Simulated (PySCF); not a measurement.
Gas-phase reaction: SiH3F + 4 SiF3 → 3 HF + 5 SiF2

Method: PySCF energies (xtb for GFN2) plus ideal-gas RRHO corrections (1 bar). 'Table' is the NASA 1993 thermochemical table (part measured, part estimated). After a fit of one offset per element over all species, the range-separated, M06-2X, PBE0/def2-QZVP and CCSD(T)/def2-TZVPP enthalpies, where run, lie to one side of the table for SiH3F (+16 kJ/mol), SiF3 (+99 kJ/mol), SiF2 (-43 kJ/mol): a fault of the table's entry, another state or a shared error of the levels is possible; this was not checked at source. † marks an energy on the PBE0/def2-TZVP geometry and frequencies; other levels use their own. MP2 and CCSD(T) freeze the core. 6-31G* has spherical d functions here. Open shells (unrestricted): SiF3 (multiplicity 2); the rest are closed-shell singlets. GFN2 has no spin-polarisation term. For this reaction the table lies outside the span of B3LYP, CCSD(T), M06-2X, MP2, PBE0, r2SCAN, ωB97M-V, ωB97X-V in their largest bases here; which side is off was not settled. MP2 isn't extrapolated to the basis-set limit; its ΔH°(298 K) is 396.6 kJ in def2-SVP and 442.8 kJ in def2-TZVPP. CCSD(T) isn't extrapolated to the basis-set limit; its ΔH°(298 K) is 307.1 kJ in def2-SVP and 371.3 kJ in def2-TZVPP. The harmonic model lacks anharmonicity and excited electronic states, which grow with temperature; levels with a mode under 35 cm⁻¹ are left out. The table's entry may be an old estimate for SiH3F, SiF3, SiF2 (not checked at source).

log10 K (1 bar standard state):

```
T (K)  table  CCSD(T)/def2-SVP†  CCSD(T)/def2-TZVPP†  GFN2-xTB  HF/6-31G*  MP2/def2-TZVPP†
-----  -----  -----------------  -------------------  --------  ---------  ---------------
500    -77.5               -9.3                -16.0     -20.6      -41.7            -23.4
800    -39.9                2.8                 -1.4      -4.9      -17.4             -6.1
1200   -19.2                9.2                  6.4       3.6       -4.0              3.3
1400   -13.3               11.0                  8.6       5.9       -0.3              6.0
1800    -5.6               13.3                 11.4       9.0        4.6              9.3
```
Ten kJ in ΔG° is worth 1.04 decades in K at 500 K and 0.29 at 1800 K.
